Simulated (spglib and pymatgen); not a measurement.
A powder of Zn₃Pd is tetragonal.

Simulated powder pattern, Fe Kα, λ = 1.93735 Å (kinematic, ideal powder, no thermal factors, no anomalous dispersion; the 18 strongest lines at most, above 1 %, up to 2θ = 90°):

```csv
2θ (°),I/Imax (%)
27.73,2.0
33.38,5.0
43.33,1.2
52.22,100
52.74,1.3
57.26,19
62.95,29
```

Q: Index the lines and give the lattice centring and cell parameters.

A: Centring I, a = b = 3.711 Å, c = 8.086 Å, α = β = γ = 90.00°. Lines: 27.73° (002), 33.38° (101), 43.33° (110), 52.22° (112), 52.74° (103), 57.26° (004), 62.95° (200). The structure behind the pattern has space group I4/mmm (No. 139); the lines alone need not fix it.

The structure is the DFT-relaxed one (GGA, GGA+U or r2SCAN) of Materials Project entry mp-865357. Worked out with spglib and pymatgen to 0.01 Å.
